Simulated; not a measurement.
Checking a run of the unnamed code on Sc (P1, 8 atoms in the cell). The aim is a self-consistent single point with DFT, PBE, plane waves, default PAW files.

Cell that was meant: a = 5.8892 Å, b = 5.8892 Å, c = 5.8892 Å, α = 90.00°, β = 90.00°, γ = 90.00°.

Part of the input:

Input for the unnamed code:
```yaml
    - { symbol: Sc, position: [0.490515, 0.759736, -0.001440] }
    - { symbol: Sc, position: [0.007909, 0.018375, -0.000789] }
    - { symbol: Sc, position: [0.492343, 0.517337, 0.509069] }
basis:
  ecutwfc: 40
kpoints:
  mp_grid:
    grid: [4, 4, 4]
```

Output, abridged:

```
   [... lines left out ...]
Symmetry: 1 space group operations
Space group: P1 (ITA 1), of the structure as read, at distance tolerance 5.9e-5 Å
k-points: 36 of 64 (time reversal used)
Initial density: superposition of atomic densities (neutral atoms: chi_scale 0, normalization atom), corrected by the library's trained network
Initial wavefunctions: pseudopotential atomic-orbital guess
Eigensolver: davidson
Functional: x = pbe(κ = 0.804, μ = 0.2195149727645171), c = pbe(β = 0.06672455060314922)
SCF iter   1: F=—  HF=-15749.591087 eV  |F-HF|=—  |Δ(HF+E_count)|=         —  Δρ=7.94e-1  dr2=1.27e3  ethr=1.77e-3  ⟨swp⟩=1.0  Hψ=4211  notcnv=0
all-band conjugate gradients solve this SCF's bands
preconditioner: auto → LDOS
SCF iter   2: F=—  HF=-14685.517096 eV  |F-HF|=—  |Δ(HF+E_count)|=    1.06e3  S|Δr|=    0.00e0  Δρ=3.41e-2  dr2=5.11e0  ethr=1.77e-3  ⟨swp⟩=5.8  Hψ=6427  notcnv=0  defer=69
   [... lines left out ...]
SCF iter   9: F=—  HF=-14683.924347 eV  |F-HF|=—  |Δ(HF+E_count)|=   2.30e-6  S|Δr|=    0.00e0  Δρ=4.14e-5  dr2=1.02e-5  ethr=8.18e-9  ⟨swp⟩=1.6  Hψ=1891  notcnv=0  defer=65
SCF iter  10: F=—  HF=-14683.924345 eV  |F-HF|=—  |Δ(HF+E_count)|=   1.90e-6  S|Δr|=    0.00e0  Δρ=5.90e-6  dr2=2.71e-7  ethr=8.18e-9  ⟨swp⟩=2.2  Hψ=2271  notcnv=0  defer=65
SCF iter  11: F=-14683.924345 eV  HF=-14683.924345 eV  |F-HF|=3.13e-9  |Δ(HF+E_count)|=   3.97e-8  S|Δr|=    0.00e0  Δρ=8.12e-7  dr2=3.84e-9  ethr=1.14e-10  ⟨swp⟩=12.6  Hψ=6635  notcnv=0
SCF 1 converged in 11 iterations: F = -14683.924345 eV  dr2 = 3.84e-9
Stability not checked (fill_not_monotonic)
Free energy (F): -14683.924345 eV
Internal energy: -14683.925613 eV  (E = F + TS)
E sigma→0 (E₀):  -14683.924768 eV
Entropy (-TS):   0.001268 eV (0.159 meV/atom)
Fermi energy:    17.590884 eV
--- Forces (eV/Å), atoms counted from 1 ---
  atom   1  Sc     0.72944484    -1.19628962     0.40811795
  atom   2  Sc    -0.56390512     0.66397337    -1.18718177
  atom   3  Sc    -0.50813147    -1.23683069     0.72253704
   [... lines left out ...]
--- Stress (GPa, compression-positive) ---
    -1333.812151      -0.792857      -0.875173
       -0.792857   -1329.182038       0.398820
       -0.875173       0.398820   -1334.181296
  P = ⅓ Tr σ = -1332.3918 GPa (-13323.918 kbar)
  The stress holds no Pulay correction (an occupied level lies too near the plane-wave cutoff): it is that at fixed plane waves, as pw.x and ABINIT print it
```

### Question
Is this run sound? If not, what is wrong?

### Answer
The run is not sound. The fault is this: a cutoff meant in Ry typed as a bare number, read as eV. A bare number is read in the key's own unit, and eV, Ry (13.6 eV) and Ha (27.2 eV) lie far apart, so the setting ends up far from the one that was meant. To fix it, convert the value to the unit that the key expects. The run converged in 11 iterations without an error; against the sound input the free energy goes up by 300 eV/atom, the pressure goes from 0.00 to -1332 GPa and the largest force goes from 0.802 to 1.952 eV/Å.

The sound input it was made from differs as follows (other fixes are possible):
```diff
-basis:
-  ecutwfc: 40
```

With that input, the run converged in 8 iterations: free energy E − TS (on the zero of these files) -17084.4134 eV; Fermi level (on the code's own zero) 8.94 eV; pressure 0.00 GPa; largest force (vector length) 0.802 eV/Å (DFT, PBE, plane waves, default PAW files).

On the sound input: the starting cell was generated: these elements placed on a structure prototype, without a prior relaxation; it need not be a known phase or ordering of this composition. Its atoms were displaced at random. The unnamed code's pressure includes its estimate of the finite-basis (Pulay) stress.
